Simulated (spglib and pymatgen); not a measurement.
GePd: one structure

The cell below is in an arbitrary setting: basis, origin, orientation and order of atoms are not standard.

```cif
data_Ge4Pd4
_chemical_formula_sum 'Ge4 Pd4'
_space_group_name_H-M_alt 'P 1'
_space_group_IT_number 1
_cell_length_a 7.22764
_cell_length_b 6.78579
_cell_length_c 3.54926
_cell_angle_alpha 58.463
_cell_angle_beta 119.411
_cell_angle_gamma 104.883
loop_
_space_group_symop_operation_xyz
  'x, y, z'
loop_
_atom_site_label
_atom_site_type_symbol
_atom_site_fract_x
_atom_site_fract_y
_atom_site_fract_z
_atom_site_occupancy
Ge1 Ge 0.74729 0.02644 0.82083 1
Ge2 Ge 0.24729 0.89724 0.95003 1
Ge3 Ge 0.90291 0.39724 0.10565 1
Ge4 Ge 0.40291 0.52644 0.97645 1
Pd1 Pd 0.13411 0.20806 0.02603 1
Pd2 Pd 0.01609 0.70806 0.40801 1
Pd3 Pd 0.63411 0.71562 0.51847 1
Pd4 Pd 0.51609 0.21562 0.90045 1
```

Problem. Find the space group, the conventional cell and the occupied Wyckoff positions.

Solution. Orthorhombic, point group mmm, Pearson symbol oP8; the primitive cell holds 8 atoms. Sites, in one of the equivalent choices of origin:

Space group Pnma (No. 62); a = 5.784 Å, b = 3.549 Å, c = 6.296 Å, α = β = γ = 90.00°

```
atom  site  symmetry       x       y       z
----  ----  --------  ------  ------  ------
Ge      4c       .m.  0.1854  0.2500  0.4222
Pd      4c       .m.  0.0038  0.2500  0.8090
```

Structure: Materials Project mp-1424, relaxed with DFT. (spglib and pymatgen; tolerance 0.01 Å.)
